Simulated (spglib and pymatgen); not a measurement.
Simulated powder pattern, Fe Kα, λ = 1.93735 Å (kinematic, ideal powder, no thermal factors, no anomalous dispersion; the 14 strongest lines at most, above 1 %, up to 2θ = 90°):

```
2θ (°)  I/Imax (%)
------  ----------
16.89           16
19.23           11
21.59           10
32.11           14
36.49           97
37.70          4.9
47.58          100
57.24           53
62.68           18
69.81           15
71.93          8.7
77.54           26
81.19          4.9
89.99          7.2
```

Q: Which structure gives this pattern?
A) Te2Mo, P-6m2 (No. 187), a = b = 3.5624 Å, c = 31.5633 Å, α = β = 90.00°, γ = 120.00°
B) Hf2Te3, R-3, hexagonal axes (No. 148), a = b = 7.0057 Å, c = 19.7916 Å, α = β = 90.00°, γ = 120.00°
C) Ni3Te4, C2/m (No. 12), a = 12.6352 Å, b = 3.9529 Å, c = 6.7137 Å, α = γ = 90.00°, β = 121.94°
D) Cu3Te2, P4mm (No. 99), a = b = 4.0487 Å, c = 5.9633 Å, α = β = γ = 90.00°

A: B, Hf2Te3, R-3, hexagonal axes (No. 148), a = b = 7.0057 Å, c = 19.7916 Å, α = β = 90.00°, γ = 120.00°

Other candidates: Te2Mo, DFT-relaxed, Materials Project mp-1025576; Ni3Te4, DFT-relaxed, Materials Project mp-1220085; Cu3Te2, DFT-relaxed, Materials Project mp-1225676.

Coordinates from mp-1224444 of the Materials Project (computed, not measured). Analysis: spglib and pymatgen, 0.01 Å.
